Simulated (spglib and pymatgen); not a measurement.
Space group I4/mmm (No. 139); a = 3.2409 Å, b = 3.2409 Å, c = 12.0618 Å, α = 90.00°, β = 90.00°, γ = 90.00°

```tsv
atom	site	symmetry	x	y	z
Hf	4e	4mm	0.0000	0.0000	0.3586
H	4d	-4m2	0.0000	0.5000	0.2500
Pd	2a	4/mmm	0.0000	0.0000	0.0000
```

**Question.** Which lines does a powder of this crystal give with neutron radiation (λ = 1.5401 Å)?

**Answer.** Simulated powder pattern, neutron, λ = 1.5401 Å (kinematic, ideal powder, no thermal factors, coherent scattering alone; the 30 strongest lines at most, above 1 %, up to 2θ = 90°):

```csv
2θ (°),d (Å),I/Imax (%),hkl
14.67,6.031,37,(002)
28.49,3.130,5.7,(101)
29.59,3.015,23,(004)
35.54,2.523,100,(103)
39.27,2.292,90,(110)
42.13,2.142,4.3,(112)
45.05,2.010,21,(006)
46.90,1.935,16,(105)
56.75,1.620,11,(200)
58.95,1.565,12,(202)
60.81,1.521,9.4,(107)
61.27,1.511,5.6,(116)
61.43,1.508,2.0,(008)
64.70,1.439,2.8,(211)
65.30,1.427,23,(204)
68.77,1.363,67,(213)
75.23,1.262,39,(206)
75.38,1.260,45,(118)
76.61,1.242,15,(215)
76.89,1.238,5.0,(109)
84.45,1.146,6.6,(220)
86.32,1.126,7.1,(222)
87.94,1.109,12,(217)
88.47,1.104,5.3,(208)
```

Coordinates from mp-1069811 of the Materials Project (computed, not measured). Worked out with spglib and pymatgen to 0.01 Å.
